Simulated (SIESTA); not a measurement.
# Convergence study of shifted k-point meshes for MoS₂ (P3m1, 6 atoms in the cell)

```
CELL_PARAMETERS angstrom
      1.57210    -2.72296     0.00000
      1.57210     2.72296     0.00000
      0.00000     0.00000    12.23850
ATOMIC_POSITIONS crystal
  Mo 0.33333 0.66667 0.25409
  Mo 0.66667 0.33333 0.75000
  S  0.33333 0.66667 0.87900
  S  0.66667 0.33333 0.37900
  S  0.66667 0.33333 0.12100
  S  0.33333 0.66667 0.62100
```

Method: GGA PBE, numerical atomic orbitals DZP, PseudoDojo PBE standard norm-conserving potentials (rewritten from UPF to PSML) in SIESTA.

Base settings: XC.functional = GGA; XC.authors = PBE; potentials = PseudoDojo PBE standard; PAO.BasisSize = DZP; PAO.EnergyShift = 0.005 Ry; MeshCutoff = 400 Ry; kgrid.MonkhorstPack = 4 4 1; OccupationFunction = FD; ElectronicTemperature = 0.01 eV; MaxSCFIterations = 150.

Only quantities that move along the ladder and can be compared are tabulated.

The starting cell has typed, rounded lattice constants, without a prior relaxation at this level. Its lattice was rescaled by up to half a per cent. One atom was moved a little off its site on purpose. Spin polarisation is off. Values carry the incompleteness of an atom-centred basis. In the base run, with a pressure of about 5 GPa the cell is away from its equilibrium volume at this level. In the base run, forces exceed 1 eV/Å.

| kgrid.MonkhorstPack | free energy less the last step's (meV/atom) | pressure (GPa) | largest difference of a force vector from the last step's (eV/Å) |
|---|---|---|---|
| 2 2 1 shifted by 0.5 0.5 0.5 | -125.69 | 3.53 | 1.060 |
| 3 3 1 shifted by 0.5 0.5 0.5 | -4.45 | 5.09 | 0.272 |
| 4 4 1 shifted by 0.5 0.5 0.5 | 1.14 | 5.30 | 0.042 |
| 5 5 1 shifted by 0.5 0.5 0.5 | -5.77 | 5.11 | 0.029 |
| 5 5 2 shifted by 0.5 0.5 0.5 | -0.11 | 5.26 | 0.018 |
| 6 6 2 shifted by 0.5 0.5 0.5 | 0.03 | 5.28 | 0.005 |
| 7 7 2 shifted by 0.5 0.5 0.5 | 0.01 | 5.28 | 0.001 |
| 8 8 2 shifted by 0.5 0.5 0.5 | -0.05 | 5.28 | 0.000 |
| 9 9 2 shifted by 0.5 0.5 0.5 | -0.04 | 5.28 | 0.000 |
| 10 10 3 shifted by 0.5 0.5 0.5 | 0.00 | 5.28 | 0.000 |
| 11 11 3 shifted by 0.5 0.5 0.5 | 0.00 | 5.28 | 0.000 |
| 13 13 3 shifted by 0.5 0.5 0.5 | 0.00 | 5.28 | 0.000 |
| 14 14 4 shifted by 0.5 0.5 0.5 | 0.00 | 5.28 | 0.000 |
| 16 16 4 shifted by 0.5 0.5 0.5 | 0.00 | 5.28 | 0.000 |
| 17 17 4 shifted by 0.5 0.5 0.5 | 0.00 | 5.28 | 0.000 |
| 19 19 5 shifted by 0.5 0.5 0.5 | 0.00 | 5.28 | 0.000 |
| 21 21 5 shifted by 0.5 0.5 0.5 | 0.00 | 5.28 | 0.000 |
| 26 26 6 shifted by 0.5 0.5 0.5 | 0.00 | 5.28 | 0.000 |

Coarsest kgrid.MonkhorstPack that holds the pressure within 1 GPa of the last step, with all finer ones: 3 3 1 shifted by 0.5 0.5 0.5; the step before is off by 1.7 GPa.

Coarsest kgrid.MonkhorstPack that holds the free energy within 2 meV/atom of the last step, with all finer ones: 5 5 2 shifted by 0.5 0.5 0.5; the step before is off by 5.8 meV/atom.

Coarsest kgrid.MonkhorstPack that holds the forces within 0.01 eV/Å of the last step, with all finer ones: 6 6 2 shifted by 0.5 0.5 0.5; the step before is off by 0.018 eV/Å.
